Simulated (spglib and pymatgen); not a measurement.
Space group Pm-3n (No. 223); a = b = c = 5.7679 Å, α = β = γ = 90.00°

```csv
atom,site,symmetry,x,y,z
Ca,2a,m-3.,0.0000,0.0000,0.0000
Pd,6c,-4m.2,0.0000,0.5000,0.2500
O,8e,.32,0.2500,0.2500,0.2500
```

### Question
Decompose the zone-centre vibrations into irreducible representations and say which are IR or Raman active.

### Answer
Point group m-3m, 16 atoms in the primitive cell, 48 modes. Γ = 2A2g + 2Eg + 3T1g + 2T2g + A2u + Eu + 5T1u + 3T2u. Acoustic: T1u. IR active: 4T1u. Raman active: 2Eg + 2T2g. Silent: 2A2g + 3T1g + A2u + Eu + 3T2u. (Labels as in phonopy's character tables, standard setting.)

Coordinates from mp-3315 of the Materials Project (computed, not measured). Analysis: spglib and pymatgen, 0.01 Å.
